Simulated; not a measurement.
Habitual settings against a tight run: LaSF (P1, 6 atoms in the cell)

Self-consistent single point.

```
CELL_PARAMETERS angstrom
      4.04867     0.00000     0.00000
      0.00000     4.04867     0.00000
      0.00000     0.00000     6.96278
ATOMIC_POSITIONS crystal
  La 0.99367 0.49856 0.77017
  La 0.50227 0.99988 0.23009
  S  0.49310 0.99222 0.65003
  S  0.00340 0.50536 0.34313
  F  0.50669 0.49860 0.00215
  F  0.00088 0.00538 0.00443
```

Computed with PBEsol, default PAW files made with PBE (plane waves).

Base settings: basis.ecutwfc = 420 eV; kpoints.mp_grid.grid = 7 7 4; hamiltonian.xc = pbesol; hamiltonian.pseudopotentials = {kind: paw} (the program's default PAW files); scf.occupations.method = fixed.

Tight run (finer mesh or higher cutoff; not a proven limit): basis.ecutwfc: 420 eV → 590 eV; kpoints.mp_grid.grid: 7 7 4 → 10 10 6; scf.convergence.dr2_threshold: default (1e-07 eV) → 1e-09 eV. It gave top of the valence band (on the code's own zero) 9.14 eV; gap on the k-point mesh 1.35 eV; pressure -2.84 GPa; largest force (vector length) 0.373 eV/Å.

Quick runs, as changes from the base:
- A: basis.ecutwfc: 420 eV → 250 eV; kpoints.mp_grid.grid: 7 7 4 → 6 6 6; hamiltonian.xc: pbesol → lda; scf.occupations.method: fixed → gaussian; kpoints.mp_grid.shift: default → 0.5 0.5 0.5; scf.occupations.width: default → 0.272 eV [LDA (PW92)]
- B: basis.ecutwfc: 420 eV → 210 eV; kpoints.mp_grid.grid: 7 7 4 → 2 2 2; scf.occupations.method: fixed → cold; scf.occupations.width: default → 0.136 eV; scf.convergence.dr2_threshold: default (1e-07 eV) → 0.0001 eV
- C: basis.ecutwfc: 420 eV → 250 eV; kpoints.mp_grid.grid: 7 7 4 → 3 3 3; kpoints.mp_grid.shift: default → 0.5 0.5 0.5
- D: basis.ecutwfc: 420 eV → 210 eV; kpoints.mp_grid.grid: 7 7 4 → 4 4 4; hamiltonian.xc: pbesol → lda; scf.occupations.method: fixed → methfessel_paxton; scf.occupations.width: default → 0.272 eV [LDA (PW92)]
- E: kpoints.mp_grid.grid: 7 7 4 → 4 4 4; hamiltonian.xc: pbesol → lda; scf.occupations.method: fixed → fermi_dirac; scf.occupations.width: default → 0.2 eV [LDA (PW92)]

Energies are extrapolated to zero smearing width, which holds to low order in the width alone.

Dashes: energy of A, D, E, another energy zero.

Gaps are read on each run's own mesh, which may miss the band edges.

† marks runs with another functional, U, potentials or spin treatment: their distance from the tight run is not a convergence error alone.

The count of work is k-points × plane waves × bands × iterations; it is no time. 

Pressures in the table are the program's without its Pulay estimate, at a fixed set of plane waves; the tight run's value above holds the estimate.

The starting cell comes from a database of computed structures (which also holds hypothetical and non-ambient phases and stackings), without a prior relaxation at this level. Its atoms were displaced at random from the sites of space group no. 129.

```tsv
run	energy less tight (meV/atom)	pressure less tight (GPa)	largest miss in a force vector (eV/Å)	gap on the mesh less tight (eV)	count of work / tight
A†	–	-46.56	0.179	0.367	0.089
B	3098.0	-91.34	0.439	-0.071	0.0038
C	1057.8	-42.06	0.037	1.348	0.012
D†	–	-97.97	0.439	-0.083	0.023
E†	–	-3.02	0.172	-0.030	0.060
```

Among the runs at the tight run's level, the energy misses run from 1057.8 to 3098.0 meV/atom.

Left out of this page: 1 run of the series outside the window shown, repeating another row's setting, or not comparable.

Keys are those of the program.
